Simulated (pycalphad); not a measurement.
CALPHAD calculation (pycalphad, COST 507 light-alloy database (1999)), 1 atm. The data set is of 1999 and partly superseded. Amounts are mole fractions of atoms.

Give the equilibrium state of Li-37.2Al (at.%) at 800 K.

ALLI, fraction 0.658, with 44.6 Al at.%; LIQUID, fraction 0.342, with 23.0 Al at.%.

Give the equilibrium state of Li-37.2Al (at.%) at 425 K.

AL2LI3, fraction 0.697, with 40.0 Al at.%; AL4LI9, fraction 0.303, with 30.8 Al at.%.

Database names, with the compositions (at.%) that they take in these runs: ALLI: Li 53-55 Al 45-47; AL2LI3: Li 60 Al 40; AL4LI9: Li 69 Al 31.
